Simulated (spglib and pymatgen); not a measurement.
Space group I-42d (No. 122); a = 5.781 Å, b = 5.781 Å, c = 8.199 Å, α = 90.00°, β = 90.00°, γ = 90.00°

| atom | site | symmetry | x | y | z |
|---|---|---|---|---|---|
| Rb | 4b | -4.. | 0.0000 | 0.0000 | 0.5000 |
| V | 4a | -4.. | 0.0000 | 0.0000 | 0.0000 |
| N | 8d | .2. | 0.0527 | 0.7500 | 0.1250 |

The cell is strained by +3 % along [110]; perpendicular directions and fractional coordinates are kept.

### Question
Give the symmetry of the changed crystal and its independent sites.

### Answer
Orthorhombic, point group mm2 (order 4, from 8), Pearson symbol oF32. Sites in one of the equivalent settings:

Space group Fdd2 (No. 43); a = 8.176 Å, b = 8.421 Å, c = 8.199 Å, α = 90.00°, β = 90.00°, γ = 90.00°

| atom | site | symmetry | x | y | z |
|---|---|---|---|---|---|
| Rb | 8a | ..2 | 0.2500 | 0.2500 | 0.0000 |
| V | 8a | ..2 | 0.0000 | 0.0000 | 0.2500 |
| N | 16b | 1 | 0.0987 | 0.1513 | 0.3750 |

The structure is the DFT-relaxed one (GGA, GGA+U or r2SCAN) of Materials Project entry mp-1029312. Worked out with spglib and pymatgen to 0.01 Å.
